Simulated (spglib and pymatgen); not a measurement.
Space group P4/mbm (No. 127); a = b = 7.4455 Å, c = 4.2309 Å, α = β = γ = 90.00°

```
atom  site  symmetry       x       y       z
----  ----  --------  ------  ------  ------
Gd      4h      m.2m  0.1794  0.3206  0.5000
In      2a     4/m..  0.0000  0.0000  0.0000
Ge      4g      m.2m  0.3808  0.1192  0.0000
```

Problem. How many optical modes are there at Γ, of which symmetry, and which show in IR and Raman spectra?

Solution. Point group 4/mmm, 10 atoms in the primitive cell, 30 modes. Γ = 2A1g + 2A2g + 2B1g + 2B2g + 2Eg + A1u + 3A2u + 2B1u + 6Eu. Acoustic: A2u + Eu. IR active: 2A2u + 5Eu. Raman active: 2A1g + 2B1g + 2B2g + 2Eg. Silent: 2A2g + A1u + 2B1u. (Labels as in phonopy's character tables, standard setting.)

Problem. Can this crystal be polar, piezoelectric or chiral, and how many independent tensor components has it?

Solution. 
| Quantity | Value |
|---|---|
| Point group | 4/mmm |
| Centre of inversion | yes |
| Chiral (Sohncke) group | no |
| Spontaneous polarisation | forbidden |
| Dielectric tensor | 2 independent; non-zero ε11, ε22, ε33 |
| Piezoelectric tensor | all zero |
| Elastic tensor | 6 independent; non-zero C11, C12, C13, C22, C23, C33, C44, C55, C66 |

(Cartesian frame: a along x, b in the xy plane; Voigt indices.)

Structure: Materials Project mp-639160, relaxed with DFT. (spglib and pymatgen; tolerance 0.01 Å.)
